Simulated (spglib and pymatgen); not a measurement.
Simulated powder pattern, Fe Kα, λ = 1.93735 Å (kinematic, ideal powder, no thermal factors, no anomalous dispersion; the 14 strongest lines at most, above 1 %, up to 2θ = 90°):

```
2θ (°)  I/Imax (%)
------  ----------
26.43           51
26.99           43
29.05           82
29.75           48
30.21          100
31.01           57
34.40           27
35.59           27
37.11           53
38.13           95
41.19           25
46.58           42
54.42           27
62.79           33
```

### Question
Pick the candidate that matches the pattern.
A. Al2Si2H4O9, Cc (No. 9), a = 5.2306 Å, b = 9.0690 Å, c = 14.5325 Å, α = γ = 90.00°, β = 91.94°
B. KSi2HO5, C2/m (No. 12), a = 14.7913 Å, b = 8.4738 Å, c = 9.8944 Å, α = γ = 90.00°, β = 122.95°
C. K4Nb2Si8O23, P-1 (No. 2), a = 6.8826 Å, b = 7.9634 Å, c = 11.1633 Å, α = 75.92°, β = 89.20°, γ = 72.08°
D. Al2Si2H4O9, Cc (No. 9), a = 9.0497 Å, b = 5.2327 Å, c = 14.9032 Å, α = γ = 90.00°, β = 99.21°

### Answer
B, KSi2HO5, C2/m (No. 12), a = 14.7913 Å, b = 8.4738 Å, c = 9.8944 Å, α = γ = 90.00°, β = 122.95°

Other candidates: Al2Si2H4O9, DFT-relaxed, Materials Project mp-698132; Al2Si2H4O9, DFT-relaxed, Materials Project mp-1198588; K4Nb2Si8O23, DFT-relaxed, Materials Project mp-542100.

The structure is the DFT-relaxed one (GGA, GGA+U or r2SCAN) of Materials Project entry mp-1201235. Analysis: spglib and pymatgen, 0.01 Å.
